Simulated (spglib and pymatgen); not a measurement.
**CaPd$_{3}$O$_{4}$: a form to analyse**

Space group Pm-3n (No. 223); a = 5.7679 Å, b = 5.7679 Å, c = 5.7679 Å, α = 90.00°, β = 90.00°, γ = 90.00°

| atom | site | symmetry | x | y | z |
|---|---|---|---|---|---|
| Ca | 2a | m-3. | 0.0000 | 0.0000 | 0.0000 |
| Pd | 6c | -4m.2 | 0.0000 | 0.5000 | 0.2500 |
| O | 8e | .32 | 0.2500 | 0.2500 | 0.2500 |

Compute the powder pattern for Mo Kα radiation (λ = 0.71073 Å).

Simulated powder pattern, Mo Kα, λ = 0.71073 Å (kinematic, ideal powder, no thermal factors, no anomalous dispersion; the 30 strongest lines at most, above 1 %, up to 2θ = 45°):

| 2θ (°) | d (Å) | I/Imax (%) | hkl |
|---|---|---|---|
| 10.00 | 4.079 | 14 | (110) |
| 14.16 | 2.884 | 4.9 | (200) |
| 15.84 | 2.579 | 100 | (210) |
| 17.36 | 2.355 | 37 | (211) |
| 22.47 | 1.824 | 3.6 | (310) |
| 24.65 | 1.665 | 23 | (222) |
| 25.67 | 1.600 | 25 | (320) |
| 26.66 | 1.542 | 21 | (321) |
| 28.53 | 1.442 | 16 | (400) |
| 30.31 | 1.360 | 2.2 | (411)+(330) |
| 31.99 | 1.290 | 2.5 | (420) |
| 32.80 | 1.259 | 23 | (421) |
| 33.59 | 1.230 | 4.8 | (332) |
| 36.62 | 1.131 | 2.4 | (431)+(510) |
| 38.75 | 1.071 | 19 | (432)+(520) |
| 39.44 | 1.053 | 5.6 | (521) |
| 40.79 | 1.020 | 9.5 | (440) |
| 42.11 | 0.989 | 1.0 | (530)+(433) |
| 43.39 | 0.961 | 1.3 | (442)+(600) |
| 44.02 | 0.948 | 4.2 | (610) |
| 44.64 | 0.936 | 5.5 | (532)+(611) |

Coordinates from mp-3315 of the Materials Project (computed, not measured). (spglib and pymatgen; tolerance 0.01 Å.)
